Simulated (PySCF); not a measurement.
Gas-phase reaction: 2 In(CH3)3 + H2 = 2 InH + 3 C2H6

Computed with PySCF and rigid-rotor harmonic-oscillator thermochemistry at 1 bar. † marks an energy on the PBE0/def2-TZVP geometry and frequencies. All species are closed-shell singlets. B3LYP is the form with VWN-RPA correlation. In: scalar-relativistic def2 core potential, no spin-orbit coupling. InH: computed as isolated molecules; such fragments, hydroxides, amides, oligomers or adducts are transient or little studied in the gas.

B3LYP/def2-TZVP† gives ΔH°(298 K) = -75 kJ.

### Question
What do PBE/def2-TZVP†, M06-2X/def2-TZVP†, r2SCAN/def2-TZVP† give?

### Answer
PBE/def2-TZVP†: -24 kJ; M06-2X/def2-TZVP†: 8 kJ; r2SCAN/def2-TZVP†: 8 kJ. For scale, ΔH°(298 K) is -75 kJ at this level, 4 kJ at ωB97M-V/def2-TZVP†, and runs from -121 to 47 kJ over the 15 levels computed.
